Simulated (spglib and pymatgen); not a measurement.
## Y5Ge3C in P6₃/mcm

```cif
data_C2Ge6Y10
_chemical_formula_sum 'Y10 Ge6 C2'
_space_group_name_H-M_alt 'P63/mcm'
_space_group_IT_number 193
_space_group_name_Hall '-P 6c 2'
_cell_length_a 8.48792
_cell_length_b 8.48792
_cell_length_c 6.50542
_cell_angle_alpha 90.000
_cell_angle_beta 90.000
_cell_angle_gamma 120.000
loop_
_atom_site_label
_atom_site_type_symbol
_atom_site_symmetry_multiplicity
_atom_site_Wyckoff_symbol
_atom_site_fract_x
_atom_site_fract_y
_atom_site_fract_z
_atom_site_occupancy
Y1 Y 4 d 0.33333 0.66667 0.00000 1
Y2 Y 6 g 0.22094 0.22094 0.75000 1
Ge1 Ge 6 g 0.40932 0.40932 0.25000 1
C1 C 2 b 0.00000 0.00000 0.00000 1
```

**Question.** Do the factor-group analysis of the Γ-point phonons.

**Answer.** Point group 6/mmm, 18 atoms in the primitive cell, 54 modes. Γ = 2A1g + 3A2g + B1g + 2B2g + 3E1g + 5E2g + 4A2u + 4B1u + 2B2u + 6E1u + 4E2u. Acoustic: A2u + E1u. IR active: 3A2u + 5E1u. Raman active: 2A1g + 3E1g + 5E2g. Silent: 3A2g + B1g + 2B2g + 4B1u + 2B2u + 4E2u. (Labels as in phonopy's character tables, standard setting.)

The structure is the DFT-relaxed one (GGA, GGA+U or r2SCAN) of Materials Project entry mp-1178768. Worked out with spglib and pymatgen to 0.01 Å.
